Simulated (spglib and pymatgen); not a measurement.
**Zr(Fe₂Si)₂ in P4₂/mnm**

Space group P4₂/mnm (No. 136); a = b = 7.0229 Å, c = 3.7864 Å, α = β = γ = 90.00°

```csv
atom,site,symmetry,x,y,z
Zr,2b,m.mm,0.0000,0.0000,0.5000
Fe,8i,m..,0.0962,0.3517,0.0000
Si,4g,m.2m,0.2874,0.2874,0.5000
```

All Zr atoms are moved by 0.15 Å along [111], the rest is kept.

Give the symmetry of the changed crystal and its independent sites.

Monoclinic, point group m (order 2, from 16), Pearson symbol mS28. (No energy is implied.) Sites in one of the equivalent settings:

Space group Cm (No. 8); a = b = 9.9319 Å, c = 3.7864 Å, α = β = γ = 90.00°

| atom | site | symmetry | x | y | z |
|---|---|---|---|---|---|
| Zr | 2a | m | 0.0141 | 0.5000 | 0.0141 |
| Zr | 2a | m | 0.5141 | 0.5000 | 0.5141 |
| Fe | 4b | 1 | 0.3723 | 0.2239 | 0.5000 |
| Fe | 4b | 1 | 0.1277 | 0.2761 | 0.5000 |
| Fe | 4b | 1 | 0.2239 | 0.1277 | 0.0000 |
| Fe | 4b | 1 | 0.2761 | 0.3723 | 0.0000 |
| Si | 4b | 1 | 0.0000 | 0.2126 | 0.0000 |
| Si | 2a | m | 0.2126 | 0.5000 | 0.5000 |
| Si | 2a | m | 0.7874 | 0.5000 | 0.5000 |

Structure: Materials Project mp-19792, relaxed with DFT. Worked out with spglib and pymatgen to 0.01 Å.
